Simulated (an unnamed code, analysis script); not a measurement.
# CrCuO2: spin spirals and exchange, part 2 of 2

Does a spiral lie below the collinear start of CrCuO2, and how stiff are the moments?

unnamed code; LDA, PAW set soft_2 (files made for PBE).

So far. Step 2 (Starting state): The run ends ferromagnetic, with a net moment of 3 μB a cell. With one Cr atom carrying the moment, parallel order of its images is forced by the cell, not found. Step 3 (q = (0, 0, 0)): The largest moment is 2.39 μB, against 2.39 μB in the collinear run.

### 4. q = (0.5, -0.25, 0.25)

Level of this step: unnamed-code DFT, spin spiral by the generalised Bloch theorem, no spin-orbit coupling; LDA, PAW default (unnamed code).

Only q changes. The cell stays that of the crystal, since the generalised Bloch theorem carries the rotation from cell to cell.

The input, input.yaml:

```yaml
crystal:
  lattice:
    - [1.4867, 0.8583466452, 5.7]
    - [-1.4867, 0.8583466452, 5.7]
    - [0.0, -1.7166932904, 5.7]
  atoms:
    - { symbol: Cr, position: [0.5, 0.5, 0.5], spin: 2.39, spin_axis: [0.5, 0.0, 0.866025] }
    - { symbol: Cu, position: [0.0, 0.0, 0.0] }
    - { symbol: O, position: [0.10792, 0.10792, 0.10792] }
    - { symbol: O, position: [0.89208, 0.89208, 0.89208] }
kpoints:
  mp_grid: { grid: [8, 8, 8] }
hamiltonian:
  xc: lda
scf:
  occupations: { method: fermi_dirac, width: 0.02 }
  max_iter: 120
  convergence: { dr2_threshold: 1.0e-08 }
basis:
  ecutwfc: 420.0
magnetization:
  noncollinear: true
  spin_spiral: { q: [0.5, -0.25, 0.25] }
  spin_locking: { lock_directions: true }
checkpoint:
  read: start
```

Launch:

```bash
dft run input.yaml --threads 1 --pin off --max-ram 2560MiB --backend cpu --events-out ev --progress --plain --runs-dir out
```

Numbers of over 12 decimals in the logs are rounded to 6 here.

What it wrote:

```text
[...]
Crystal: 4 atoms, lattice volume = 43.643 Å³
Basis set: ecut = 420 eV, 817 PW (Γ), FFT grids on a1−a3, a2−a3, a3
Bands: 54, of which v1, the nominal top of the filled ones, is band 45 counted from 1 (44 counted from 0)
Symmetry: 1 space group operations
k-points: 512
[...]
SCF iter  10: F=-10989.680863 eV  HF=-10989.680863 eV  |F-HF|=6.00e-10  |Δ(HF+E_count)|=   2.67e-7  Δρ=3.07e-6  dr2=7.94e-10  dr2_m=1.74e-9  ethr=2.62e-12  |M|=2.82e0 ∫|m|=3.04e0 μB  |m|>n=0.0e0 m-floor=0.0e0 τ_xc=3.3e-17  ⟨swp⟩=3.0  Hψ=75777  notcnv=0
SCF 1 converged in 10 iterations: F = -10989.680863 eV  dr2 = 7.94e-10
[...]
SCF converged after 10 iterations
[...]
Magnetization: |M| = 2.8150 μB,  M = (+1.1721, +0.0000, +2.5594) μB
Absolute magnetization: 3.0453 μB (∫|m|, with the PAW one-centre terms)
  site 0: m = (+1.1878, -0.0000, +2.0418) μB, |m| = 2.3622 μB  (R = 0.82 Å)
  site 1: m = (-0.0000, +0.0000, +0.0097) μB, |m| = 0.0097 μB  (R = 0.76 Å)
  site 2: m = (+0.0003, +0.0009, +0.0043) μB, |m| = 0.0044 μB  (R = 0.76 Å)
  site 3: m = (+0.0003, -0.0009, +0.0043) μB, |m| = 0.0044 μB  (R = 0.76 Å)
--- Magnetisation constraints (ε_frz = 1.0e-4 eV) ---
[...]
0     per_site_axis  ê (+0.500, +0.000, +0.866) ≥0.00  (+1.188, -0.000, +2.042)  6.74e-3      (+1.3e-2, -1.9e-9, -7.8e-3)  1.000  0    yes
Free energy (F): -10989.680863 eV
[...]
Internal energy: -10989.680863 eV  (E = F + TS)
E sigma→0 (E₀):  -10989.680863 eV
Fermi energy:    12.005281 eV
[...]
```

The job ended after 8.1 min (1 thread of Arm Neoverse V2, shared host; peak memory 1.9 GiB).

The energy of the cell lies 10.9 meV below that at q = 0, and the largest moment is 2.36 μB against 2.39 μB.

### 5. q = (0.5, 0, 0)

Changes to input.yaml since step 4:

```diff
@@ -22,3 +22,3 @@
   noncollinear: true
-  spin_spiral: { q: [0.5, -0.25, 0.25] }
+  spin_spiral: { q: [0.5, 0.0, 0.0] }
   spin_locking: { lock_directions: true }
```

What it wrote:

```text
[...]
Crystal: 4 atoms, lattice volume = 43.643 Å³
Basis set: ecut = 420 eV, 817 PW (Γ), FFT grids on a1−a3, a2−a3, a3
Bands: 54, of which v1, the nominal top of the filled ones, is band 45 counted from 1 (44 counted from 0)
Symmetry: 1 space group operations
k-points: 512
[...]
site 3: m = (-0.0002, +0.0005, +0.0045) μB, |m| = 0.0045 μB  (R = 0.76 Å)
--- Magnetisation constraints (ε_frz = 1.0e-4 eV) ---
[...]
0     per_site_axis  ê (+0.500, +0.000, +0.866) ≥0.00  (+1.187, -0.000, +2.042)  6.25e-3      (+1.2e-2, -2.5e-9, -7.2e-3)  1.000  0    yes
Free energy (F): -10989.680090 eV
[...]
Internal energy: -10989.680090 eV  (E = F + TS)
E sigma→0 (E₀):  -10989.680090 eV
Fermi energy:    11.993634 eV
[...]
[key lines of the parts left out:]
SCF converged after 10 iterations
Magnetization: |M| = 2.8629 μB,  M = (+1.2801, -0.0000, +2.5608) μB
```

The job ended after 7.7 min (1 thread; peak memory 1.9 GiB).

The energy of the cell lies 10.2 meV below that at q = 0, and the largest moment is 2.36 μB against 2.39 μB.

### 6. q = (0.5, 0.5, 0.5)

Changes to input.yaml since step 5:

```diff
@@ -22,3 +22,3 @@
   noncollinear: true
-  spin_spiral: { q: [0.5, 0.0, 0.0] }
+  spin_spiral: { q: [0.5, 0.5, 0.5] }
   spin_locking: { lock_directions: true }
```

What it wrote:

```text
[...]
Crystal: 4 atoms, lattice volume = 43.643 Å³
Basis set: ecut = 420 eV, 817 PW (Γ), FFT grids on a1−a3, a2−a3, a3
Bands: 54, of which v1, the nominal top of the filled ones, is band 45 counted from 1 (44 counted from 0)
Symmetry: 1 space group operations
k-points: 512
[...]
site 3: m = (-0.0009, +0.0006, +0.0054) μB, |m| = 0.0055 μB  (R = 0.76 Å)
--- Magnetisation constraints (ε_frz = 1.0e-4 eV) ---
[...]
0     per_site_axis  ê (+0.500, +0.000, +0.866) ≥0.00  (+1.193, -0.000, +2.064)  8.56e-4      (+1.7e-3, -6.6e-9, -9.9e-4)  1.000  0    yes
Free energy (F): -10989.671194 eV
[...]
Internal energy: -10989.671194 eV  (E = F + TS)
E sigma→0 (E₀):  -10989.671194 eV
Fermi energy:    12.006870 eV
[...]
[key lines of the parts left out:]
SCF converged after 8 iterations
Magnetization: |M| = 2.9584 μB,  M = (+1.4233, -0.0000, +2.5935) μB
```

Elapsed: 6.3 min, on 1 thread; peak memory 1.8 GiB.

The energy of the cell lies 1.39 meV below that at q = 0, and the largest moment is 2.38 μB against 2.39 μB.

### 7. q = (0.75, 0.25, 0.5)

Changes to input.yaml since step 6:

```diff
@@ -22,3 +22,3 @@
   noncollinear: true
-  spin_spiral: { q: [0.5, 0.5, 0.5] }
+  spin_spiral: { q: [0.75, 0.25, 0.5] }
   spin_locking: { lock_directions: true }
```

What it wrote:

```text
[...]
Crystal: 4 atoms, lattice volume = 43.643 Å³
Basis set: ecut = 420 eV, 817 PW (Γ), FFT grids on a1−a3, a2−a3, a3
Bands: 54, of which v1, the nominal top of the filled ones, is band 45 counted from 1 (44 counted from 0)
Symmetry: 1 space group operations
k-points: 512
[...]
site 3: m = (-0.0008, +0.0005, +0.0043) μB, |m| = 0.0044 μB  (R = 0.76 Å)
--- Magnetisation constraints (ε_frz = 1.0e-4 eV) ---
[...]
0     per_site_axis  ê (+0.500, +0.000, +0.866) ≥0.00  (+1.188, -0.000, +2.042)  6.76e-3      (+1.4e-2, -1.2e-8, -7.8e-3)  1.000  0    yes
Free energy (F): -10989.680863 eV
[...]
Internal energy: -10989.680863 eV  (E = F + TS)
E sigma→0 (E₀):  -10989.680863 eV
Fermi energy:    12.005275 eV
[...]
[key lines of the parts left out:]
SCF converged after 10 iterations
Magnetization: |M| = 2.8649 μB,  M = (+1.2873, -0.0000, +2.5594) μB
```

Run time: 7.4 min. Hardware: 1 thread; peak memory 1.9 GiB.

The energy of the cell lies 10.9 meV below that at q = 0, and the largest moment is 2.36 μB against 2.39 μB.

### 8. Side runs that gave no result

| changed | outcome |
| --- | --- |
| crystal | cut off at the time limit |
| scf.occupations.method; scf.occupations.width; hamiltonian.hubbard; basis.ecutwfc | cut off at the time limit |
| scf.max_iter | not converged |

### 9. The spirals together

| q (reciprocal lattice) | path length (1/Å) | E(q) − E(0) (meV a magnetic atom) | \|m\| Cr no. 1 (μB) |
| --- | --- | --- | --- |
| (0, 0, 0) | 0.000 | 0.00 | 2.39 |
| (0.5, 0.5, 0.5) | 0.551 | -1.39 | 2.38 |
| (0.75, 0.25, 0.5) | 1.608 | -10.94 | 2.36 |
| (0.5, -0.25, 0.25) | 2.320 | -10.93 | 2.36 |
| (0.5, 0, 0) | 3.376 | -10.18 | 2.36 |

### 10. What came out

| Property | Result |
| --- | --- |
| lowest point of the path | q = (0.75, 0.25, 0.5), -10.9 meV a magnetic atom from q = 0 |
| highest point | 0 meV a magnetic atom |

In words: The state at q = (0.75, 0.25, 0.5) lies 10.9 meV a magnetic atom below the ferromagnetic start, so that start is not the lowest state. The moments change by at most 2 % from their size at q = 0, so they are well localised. These are energies of cones, which for rigid moments are sin²θ = 0.25 times those of flat spirals. No spin model is given, since the shells that these points fix do not link the atoms in all directions. The 5 spiral runs took 34 min of wall time, added up. Without a U, semilocal functionals delocalise the d or f electrons of such compounds, which shrinks moments, overestimates superexchange, narrows or closes the gap and can change the order.

[Logs and program files are shortened in this print: banners, set-up blocks, solver, clock and traceback lines can be left out without a mark of their own.]

[Logs are printed without paths, hosts, clocks, repeated set-up lines and the standing remarks that a program may print on its own settings, such as how far it seeks lower states.]

[Hosts, paths, dates, database ids (printed as entryN), source tags and the programs' standing remarks are cut or masked in the printed files.]
